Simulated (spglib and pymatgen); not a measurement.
## Rb$_{2}$MnCuF$_{6}$ in Fm-3m

Space group Fm-3m (No. 225); a = b = c = 8.4173 Å, α = β = γ = 90.00°

| atom | site | symmetry | x | y | z |
|---|---|---|---|---|---|
| Rb | 8c | -43m | 0.2500 | 0.2500 | 0.2500 |
| Mn | 4a | m-3m | 0.0000 | 0.0000 | 0.0000 |
| Cu | 4b | m-3m | 0.5000 | 0.5000 | 0.5000 |
| F | 24e | 4m.m | 0.0000 | 0.0000 | 0.2435 |

Problem. Do the factor-group analysis of the Γ-point phonons.

Solution. Point group m-3m, 10 atoms in the primitive cell, 30 modes. Γ = A1g + Eg + T1g + 2T2g + 5T1u + T2u. Acoustic: T1u. IR active: 4T1u. Raman active: A1g + Eg + 2T2g. Silent: T1g + T2u. (Labels as in phonopy's character tables, standard setting.)

Problem. Which tensor components does the point group allow?

Solution. Point group: m-3m
Centre of inversion: yes
Chiral (Sohncke) group: no
Spontaneous polarisation: forbidden
Dielectric tensor: 1 independent; non-zero ε11, ε22, ε33
Piezoelectric tensor: all zero
Elastic tensor: 3 independent; non-zero C11, C12, C13, C22, C23, C33, C44, C55, C66

(Cartesian frame: a along x, b in the xy plane; Voigt indices.)

Structure: Materials Project mp-1113808, relaxed with DFT. Worked out with spglib and pymatgen to 0.01 Å.
